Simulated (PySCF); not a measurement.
Gas-phase reaction: BF3.NH3 + N2 + BF = 2 BF2 + 3 NH

Computed with PySCF (xtb for GFN2) and rigid-rotor harmonic-oscillator thermochemistry at 1 bar. † marks an energy on the PBE0/def2-TZVP geometry and frequencies; other levels use their own. Open shells (unrestricted): BF2 (multiplicity 2), NH (multiplicity 3); the rest are closed-shell singlets. GFN2 has no spin-polarisation term. Adducts (BF3.NH3) have no counterpoise correction, and HF, PBE, BLYP, B3LYP and PBE0 lack dispersion. BF3.NH3: computed as isolated molecules; such fragments, hydroxides, amides, oligomers or adducts are transient or little studied in the gas. The harmonic model lacks anharmonicity and excited electronic states, which grow with temperature; levels with a mode under 35 cm⁻¹ are left out. Internal rotation in BF3.NH3 is treated as a harmonic vibration of one conformer, which makes the entropy rough.

ΔH° and ΔS° at 298 K: BLYP/def2-TZVP† 1372 kJ, 344 J/K; GFN2-xTB 1808 kJ, 334 J/K; HF/def2-TZVP† 873 kJ, 344 J/K.

### Question
With the heat capacities included, give log10 K (1 bar) at 600, 800, 1600, 1800, 2500 K from BLYP/def2-TZVP†, GFN2-xTB, HF/def2-TZVP†.

### Answer
| T (K) | BLYP/def2-TZVP† | GFN2-xTB | HF/def2-TZVP† |
|---|---|---|---|
| 600 | -101.3 | -139.9 | -57.9 |
| 800 | -71.4 | -100.5 | -38.9 |
| 1600 | -26.7 | -41.6 | -10.4 |
| 1800 | -21.8 | -35.1 | -7.3 |
| 2500 | -10.8 | -20.6 | -0.4 |
